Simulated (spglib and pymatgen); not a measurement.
Space group I-43d (No. 220); a = b = c = 9.7269 Å, α = β = γ = 90.00°

```csv
atom,site,symmetry,x,y,z
Ce,12b,-4..,0.1250,0.5000,0.2500
Cu,12a,-4..,0.0000,0.2500,0.3750
Sb,16c,.3.,0.1697,0.1697,0.1697
```

### Question
How many optical modes are there at Γ, of which symmetry, and which show in IR and Raman spectra?

### Answer
Point group -43m, 20 atoms in the primitive cell, 60 modes. Γ = A1 + 3A2 + 4E + 7T1 + 9T2. Acoustic: T2. IR active: 8T2. Raman active: A1 + 4E + 8T2. Silent: 3A2 + 7T1. (Labels as in phonopy's character tables, standard setting.)

### Question
Can this crystal be polar, piezoelectric or chiral, and how many independent tensor components has it?

### Answer
| Quantity | Value |
|---|---|
| Point group | -43m |
| Centre of inversion | no |
| Chiral (Sohncke) group | no |
| Spontaneous polarisation | forbidden |
| Dielectric tensor | 1 independent; non-zero ε11, ε22, ε33 |
| Piezoelectric tensor | 1 independent; non-zero d14, d25, d36 |
| Elastic tensor | 3 independent; non-zero C11, C12, C13, C22, C23, C33, C44, C55, C66 |

(Cartesian frame: a along x, b in the xy plane; Voigt indices.)

The structure is the DFT-relaxed one (GGA, GGA+U or r2SCAN) of Materials Project entry mp-1189165. Worked out with spglib and pymatgen to 0.01 Å.
